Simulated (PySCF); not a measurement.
Ligand exchange on a metal centre used in film growth or etching (Sc Br-H). All species are isolated molecules in the gas phase.

Level of theory: PBE-D3(BJ)/def2-TZVP // BP86-D3(BJ)/def2-SVP (PySCF 2.14.0). 

```csv
species,LUMO (eV),HOMO (eV),mean distance from the central atom to its bonded neighbours (Å)
0 of 3 Br replaced by H ([Sc(Br)3]),(withheld),-7.33,2.424
1 of 3 Br replaced by H ([Sc(Br)2(H)]),(withheld),-6.90,2.220
3 of 3 Br replaced by H ([Sc(H)3]),-3.52,-6.20,1.817
```

Problem. Fill in the missing entries.

Solution. 
- 0 of 3 Br replaced by H ([Sc(Br)3]), LUMO (eV): -4.22
- 1 of 3 Br replaced by H ([Sc(Br)2(H)]), LUMO (eV): -4.05
